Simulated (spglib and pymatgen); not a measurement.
```cif
data_Ho8S16Sr4
_chemical_formula_sum 'Sr4 Ho8 S16'
_space_group_name_H-M_alt 'Pnma'
_space_group_IT_number 62
_space_group_name_Hall '-P 2ac 2n'
_cell_length_a 12.01981
_cell_length_b 3.96701
_cell_length_c 14.26577
_cell_angle_alpha 90.000
_cell_angle_beta 90.000
_cell_angle_gamma 90.000
loop_
_atom_site_label
_atom_site_type_symbol
_atom_site_symmetry_multiplicity
_atom_site_Wyckoff_symbol
_atom_site_fract_x
_atom_site_fract_y
_atom_site_fract_z
_atom_site_occupancy
Sr1 Sr 4 c 0.24094 0.75000 0.33738 1
Ho1 Ho 4 c 0.06450 0.75000 0.11068 1
Ho2 Ho 4 c 0.41743 0.25000 0.10016 1
S1 S 4 c 0.20536 0.25000 0.17186 1
S2 S 4 c 0.12770 0.25000 0.47177 1
S3 S 4 c 0.02609 0.25000 0.71600 1
S4 S 4 c 0.41259 0.25000 0.42289 1
```

### Question
Compute the powder pattern for Fe Kα radiation (λ = 1.93735 Å).

### Answer
Simulated powder pattern, Fe Kα, λ = 1.93735 Å (kinematic, ideal powder, no thermal factors, no anomalous dispersion; the 30 strongest lines at most, above 1 %, up to 2θ = 90°):

| 2θ (°) | I/Imax (%) | hkl |
|---|---|---|
| 18.17 | 15 | (102) |
| 18.55 | 26 | (200) |
| 24.33 | 11 | (202) |
| 31.52 | 46 | (004) |
| 32.20 | 100 | (302) |
| 33.81 | 91 | (112) |
| 34.03 | 43 | (210) |
| 38.30 | 21 | (113) |
| 40.95 | 9.4 | (402) |
| 41.01 | 8.9 | (311) |
| 43.93 | 21 | (114) |
| 47.06 | 47 | (214) |
| 47.09 | 9.4 | (313) |
| 47.71 | 34 | (410) |
| 48.42 | 12 | (411) |
| 51.97 | 17 | (206) |
| 56.56 | 13 | (306) |
| 57.60 | 20 | (116) |
| 57.83 | 13 | (600) |
| 58.31 | 30 | (414) |
| 58.47 | 26 | (020) |
| 58.73 | 21 | (512) |
| 60.21 | 16 | (216) |
| 67.37 | 12 | (604) |
| 67.95 | 12 | (024) |
| 68.33 | 27 | (322) |
| 70.07 | 9.5 | (416) |
| 82.01 | 9.6 | (226) |
| 85.75 | 8.8 | (326) |
| 86.83 | 9.2 | (620) |

The structure is the DFT-relaxed one (GGA, GGA+U or r2SCAN) of Materials Project entry mp-1194314. (spglib and pymatgen; tolerance 0.01 Å.)
